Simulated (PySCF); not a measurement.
Gas-phase reaction: 2 WF₆ + 2 N + 3 H₂ ⇌ 2 WF₄NH + 4 HF

Energies from PySCF, thermal terms from the rigid-rotor harmonic-oscillator model, ideal gas at 1 bar. † marks an energy on the PBE0/def2-TZVP geometry and frequencies. MP2 freezes the core. Open shells (unrestricted): N (multiplicity 4); the rest are closed-shell singlets. W: scalar-relativistic def2 core potential, no spin-orbit coupling. WF₄NH: computed as isolated molecules; such fragments, hydroxides, amides, oligomers or adducts are transient or little studied in the gas. MP2 isn't extrapolated to the basis-set limit; its ΔH°(298 K) is -769.5 kJ in def2-SVP and -888.3 kJ in def2-TZVPP. The harmonic model lacks anharmonicity and excited electronic states, which grow with temperature; levels with a mode under 35 cm⁻¹ are left out. Soft modes under 120 cm⁻¹ make the harmonic entropy rough for WF₄NH.

```
level              ΔE electronic, kJ  ΔH°(298 K), kJ  ΔS°(298 K), J/K  ΔG°(1600 K), kJ
-----------------  -----------------  --------------  ---------------  ---------------
BLYP/def2-TZVP†                 -815            -757              -15             -692
M06-2X/def2-TZVP†               -869            -811              -15             -747
MP2/def2-SVP†                   -827            -769              -15             -705
PBE/def2-TZVP†                  -869            -812              -15             -747
r2SCAN/def2-TZVP†               -734            -676              -15             -612
```
ΔH° is lowest at PBE/def2-TZVP† and highest at r2SCAN/def2-TZVP†. No reference value is set beside these.
